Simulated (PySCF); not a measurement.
Gas-phase reaction: 3 ZnCH₃ + 3 C₃H₇ (n-propyl) = 3 ZnH₂ + 4 C₃H₆ (propylene)

Computed with PySCF and rigid-rotor harmonic-oscillator thermochemistry at 1 bar. † marks an energy on the PBE0/def2-TZVP geometry and frequencies; other levels use their own. CCSD(T) freezes the core. 6-31G* has spherical d functions here. Open shells (unrestricted): ZnCH₃ (multiplicity 2), C₃H₇ (n-propyl) (multiplicity 2); the rest are closed-shell singlets. Zn: all electrons, no relativistic terms. No R ln 2 is added for the mirror-image form of C₃H₇ (n-propyl). ZnCH₃, ZnH₂: computed as isolated molecules; such fragments, hydroxides, amides, oligomers or adducts are transient or little studied in the gas. CCSD(T) isn't extrapolated to the basis-set limit. The harmonic model lacks anharmonicity and excited electronic states, which grow with temperature; levels with a mode under 35 cm⁻¹ are left out. Internal rotation in C₃H₇ (n-propyl), C₃H₆ (propylene) is treated as a harmonic vibration of one conformer, which makes the entropy rough.

ΔH° and ΔS° at 298 K: CCSD(T)/def2-SVP† -391 kJ, 33 J/K; HF/6-31G* -89 kJ, 52 J/K; M06-2X/def2-TZVP† -325 kJ, 33 J/K; PBE0/def2-TZVP -321 kJ, 33 J/K; ωB97X-V/def2-TZVP† -403 kJ, 33 J/K.

Problem. With the heat capacities included, give log10 K (1 bar) at 1000, 1600, 1800, 2000, 2500 K from CCSD(T)/def2-SVP†, HF/6-31G*, M06-2X/def2-TZVP†, PBE0/def2-TZVP, ωB97X-V/def2-TZVP†.

Solution. 
```
T (K)  CCSD(T)/def2-SVP†  HF/6-31G*  M06-2X/def2-TZVP†  PBE0/def2-TZVP  ωB97X-V/def2-TZVP†
-----  -----------------  ---------  -----------------  --------------  ------------------
1000                22.0        7.5               18.6            18.4                22.7
1600                14.4        5.9               12.3            12.1                14.8
1800                13.0        5.6               11.1            11.0                13.4
2000                11.9        5.4               10.2            10.1                12.2
2500                 9.9        5.0                8.6             8.5                10.2
```
